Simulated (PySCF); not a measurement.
Gas-phase reaction: 2 Sr + F2 = 2 SrF

Computed with PySCF and rigid-rotor harmonic-oscillator thermochemistry at 1 bar. The comparison is the NASA 1993 polynomial table, which mixes measured and estimated data. † marks an energy on the PBE0/def2-TZVP geometry and frequencies. MP2 and CCSD(T) freeze the core. Open shells (unrestricted): SrF (multiplicity 2); the rest are closed-shell singlets. Sr: scalar-relativistic def2 core potential, no spin-orbit coupling. MP2 isn't extrapolated to the basis-set limit; its ΔH°(298 K) is -873.5 kJ in def2-SVP and -889.9 kJ in def2-TZVPP. CCSD(T) isn't extrapolated to the basis-set limit; its ΔH°(298 K) is -817.4 kJ in def2-SVP and -839.0 kJ in def2-TZVPP. The harmonic model lacks anharmonicity and excited electronic states, which grow with temperature; levels with a mode under 35 cm⁻¹ are left out. The table's entry may be an old estimate for SrF (not checked at source).

ΔH° and ΔS° at 298 K: table -917 kJ, -52 J/K; CCSD(T)/def2-SVP† -817 kJ, -52 J/K; CCSD(T)/def2-TZVPP† -839 kJ, -52 J/K; HF/def2-TZVP† -913 kJ, -52 J/K; MP2/def2-SVP† -873 kJ, -52 J/K; MP2/def2-TZVPP† -890 kJ, -52 J/K.

With the heat capacities included, give log10 K at 500, 600, 800, 1600, 2500 K for each.


```json
[
 {"T (K)": "500", "table": "93.1", "CCSD(T)/def2-SVP†": "82.7", "CCSD(T)/def2-TZVPP†": "84.9", "HF/def2-TZVP†": "92.7", "MP2/def2-SVP†": "88.5", "MP2/def2-TZVPP†": "90.3"},
 {"T (K)": "600", "table": "77.1", "CCSD(T)/def2-SVP†": "68.4", "CCSD(T)/def2-TZVPP†": "70.3", "HF/def2-TZVP†": "76.8", "MP2/def2-SVP†": "73.3", "MP2/def2-TZVPP†": "74.7"},
 {"T (K)": "800", "table": "57.1", "CCSD(T)/def2-SVP†": "50.6", "CCSD(T)/def2-TZVPP†": "52.0", "HF/def2-TZVP†": "56.9", "MP2/def2-SVP†": "54.3", "MP2/def2-TZVPP†": "55.4"},
 {"T (K)": "1600", "table": "27.1", "CCSD(T)/def2-SVP†": "23.9", "CCSD(T)/def2-TZVPP†": "24.6", "HF/def2-TZVP†": "27.0", "MP2/def2-SVP†": "25.7", "MP2/def2-TZVPP†": "26.2"},
 {"T (K)": "2500", "table": "16.2", "CCSD(T)/def2-SVP†": "14.2", "CCSD(T)/def2-TZVPP†": "14.6", "HF/def2-TZVP†": "16.2", "MP2/def2-SVP†": "15.4", "MP2/def2-TZVPP†": "15.7"}
]
```
Ten kJ in ΔG° is worth 1.04 decades in K at 500 K and 0.21 at 2500 K. Holding ΔH° and ΔS° at their 298 K values would give 16.4 (table), 14.4 (CCSD(T)/def2-SVP†), 14.8 (CCSD(T)/def2-TZVPP†) at 2500 K.
